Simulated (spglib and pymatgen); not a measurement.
Space group P2₁/c (No. 14); a = 5.848 Å, b = 5.937 Å, c = 10.143 Å, α = 90.00°, β = 125.00°, γ = 90.00°

| atom | site | symmetry | x | y | z |
|---|---|---|---|---|---|
| Sr | 4e | 1 | 0.2586 | 0.0387 | 0.2494 |
| Ca | 2c | -1 | 0.0000 | 0.0000 | 0.5000 |
| Te | 2b | -1 | 0.5000 | 0.5000 | 0.5000 |
| O | 4e | 1 | 0.1919 | 0.4735 | 0.2723 |
| O | 4e | 1 | 0.3595 | 0.2668 | 0.0465 |
| O | 4e | 1 | 0.2723 | 0.8085 | 0.0392 |

Question: With the formal charges Sr +2, Ca +2, Te +6, O -2, give the electrostatic site potentials and the Ewald energy per formula unit.

Answer: Ewald energy -384.34 eV per Sr2CaTeO6 (-37083 kJ/mol). Potentials: Sr (4e) -19.72 V, Ca (2c) -24.70 V, Te (2b) -59.14 V, O (4e at 0.192, 0.473, 0.272) 23.86 V, O (4e at 0.360, 0.267, 0.047) 23.71 V, O (4e at 0.272, 0.808, 0.039) 23.82 V (zero of potential: the cell average). This is the point-charge term alone, without repulsion, polarisation or covalency.

Structure: Materials Project mp-11982, relaxed with DFT. Analysis: spglib and pymatgen, 0.01 Å.
